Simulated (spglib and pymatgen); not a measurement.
# Cs₂Se: one structure

```cif
data_Cs16Se8
_chemical_formula_sum 'Cs16 Se8'
_space_group_name_H-M_alt 'Fdd2'
_space_group_IT_number 43
_space_group_name_Hall 'F 2 -2d'
_cell_length_a 10.42926
_cell_length_b 21.26942
_cell_length_c 5.58806
_cell_angle_alpha 90.000
_cell_angle_beta 90.000
_cell_angle_gamma 90.000
loop_
_atom_site_label
_atom_site_type_symbol
_atom_site_symmetry_multiplicity
_atom_site_Wyckoff_symbol
_atom_site_fract_x
_atom_site_fract_y
_atom_site_fract_z
_atom_site_occupancy
Cs1 Cs 16 b 0.17293 0.06325 0.45313 1
Se1 Se 8 a 0.25000 0.25000 0.22015 1
```

With the formal charges Cs +1, Se -2, give the electrostatic site potentials and the Ewald energy per formula unit.

Ewald energy -19.27 eV per Cs2Se (-1860 kJ/mol). Potentials: Cs (16b) -6.68 V, Se (8a) 12.60 V (zero of potential: the cell average). This is the point-charge term alone, without repulsion, polarisation or covalency.

Coordinates from mp-569272 of the Materials Project (computed, not measured). Worked out with spglib and pymatgen to 0.01 Å.
